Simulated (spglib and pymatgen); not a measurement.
Space group P6₃/mmc (No. 194); a = 7.081 Å, b = 7.081 Å, c = 5.590 Å, α = 90.00°, β = 90.00°, γ = 120.00°

```tsv
atom	site	symmetry	x	y	z
Tl	6h	mm2	0.1675	0.3350	0.2500
Pb	2d	-6m2	0.6667	0.3333	0.2500
```

Q: Expand the sites to the full conventional cell.

A: 8 atoms, in fractional coordinates:

```json
[
 {"atom": "Tl", "x": "0.1675", "y": "0.3350", "z": "0.2500"},
 {"atom": "Tl", "x": "0.1675", "y": "0.8325", "z": "0.2500"},
 {"atom": "Tl", "x": "0.3350", "y": "0.1675", "z": "0.7500"},
 {"atom": "Tl", "x": "0.6650", "y": "0.8325", "z": "0.2500"},
 {"atom": "Tl", "x": "0.8325", "y": "0.1675", "z": "0.7500"},
 {"atom": "Tl", "x": "0.8325", "y": "0.6650", "z": "0.7500"},
 {"atom": "Pb", "x": "0.3333", "y": "0.6667", "z": "0.7500"},
 {"atom": "Pb", "x": "0.6667", "y": "0.3333", "z": "0.2500"}
]
```

Structure: Materials Project mp-983235, relaxed with DFT. (spglib and pymatgen; tolerance 0.01 Å.)
